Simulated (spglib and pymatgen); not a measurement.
**SrIn₃: a form to analyse**

```
CELL_PARAMETERS angstrom
      7.43803     0.00000     0.00000
     -3.71902     6.44152     0.00000
      0.00000     0.00000     4.88228
ATOMIC_POSITIONS crystal
  Sr 0.66667 0.33333 0.75000
  Sr 0.33333 0.66667 0.25000
  In 0.14781 0.29562 0.75000
  In 0.85219 0.70438 0.25000
  In 0.85219 0.14781 0.25000
  In 0.14781 0.85219 0.75000
  In 0.70438 0.85219 0.75000
  In 0.29562 0.14781 0.25000
```

Problem. Give the reciprocal lattice vectors (with 2π) and the volume of the Brillouin zone.

Solution. rows in 1/Å:
```
0.8447  0.4877  0.0000
0.0000  0.9754  0.0000
0.0000  0.0000  1.2869
```

Zone volume 1.060 Å⁻³.

Problem. How many irreducible k-points remain of a Γ-centred 4×4×6 mesh, with time reversal?

Solution. 16 of 96.

Structure: Materials Project mp-1080608, relaxed with DFT. (spglib and pymatgen; tolerance 0.01 Å.)
